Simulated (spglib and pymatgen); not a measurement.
Space group Fd-3m, origin choice 1 (No. 227); a = b = c = 10.432 Å, α = β = γ = 90.00°

```json
[
 {"atom": "Sn", "site": "16c", "symmetry": ".-3m", "x": "0.1250", "y": "0.1250", "z": "0.1250"},
 {"atom": "S", "site": "32e", "symmetry": ".3m", "x": "0.3720", "y": "0.3720", "z": "0.3720"}
]
```

Generate every atomic position in the conventional cell.

48 atoms, in fractional coordinates:

```
atom       x       y       z
----  ------  ------  ------
Sn    0.1250  0.1250  0.1250
Sn    0.1250  0.3750  0.3750
Sn    0.1250  0.6250  0.6250
Sn    0.1250  0.8750  0.8750
Sn    0.3750  0.1250  0.3750
Sn    0.3750  0.3750  0.1250
Sn    0.3750  0.6250  0.8750
Sn    0.3750  0.8750  0.6250
Sn    0.6250  0.1250  0.6250
Sn    0.6250  0.3750  0.8750
Sn    0.6250  0.6250  0.1250
Sn    0.6250  0.8750  0.3750
Sn    0.8750  0.1250  0.8750
Sn    0.8750  0.3750  0.6250
Sn    0.8750  0.6250  0.3750
Sn    0.8750  0.8750  0.1250
S     0.1220  0.1220  0.8780
S     0.1220  0.3780  0.6220
S     0.1220  0.6220  0.3780
S     0.1220  0.8780  0.1220
S     0.1280  0.1280  0.3720
S     0.1280  0.3720  0.1280
S     0.1280  0.6280  0.8720
S     0.1280  0.8720  0.6280
S     0.3720  0.1280  0.1280
S     0.3720  0.3720  0.3720
S     0.3720  0.6280  0.6280
S     0.3720  0.8720  0.8720
S     0.3780  0.1220  0.6220
S     0.3780  0.3780  0.8780
S     0.3780  0.6220  0.1220
S     0.3780  0.8780  0.3780
S     0.6220  0.1220  0.3780
S     0.6220  0.3780  0.1220
S     0.6220  0.6220  0.8780
S     0.6220  0.8780  0.6220
S     0.6280  0.1280  0.8720
S     0.6280  0.3720  0.6280
S     0.6280  0.6280  0.3720
S     0.6280  0.8720  0.1280
S     0.8720  0.1280  0.6280
S     0.8720  0.3720  0.8720
S     0.8720  0.6280  0.1280
S     0.8720  0.8720  0.3720
S     0.8780  0.1220  0.1220
S     0.8780  0.3780  0.3780
S     0.8780  0.6220  0.6220
S     0.8780  0.8780  0.8780
```

Structure: Materials Project mp-1095397, relaxed with DFT. (spglib and pymatgen; tolerance 0.01 Å.)
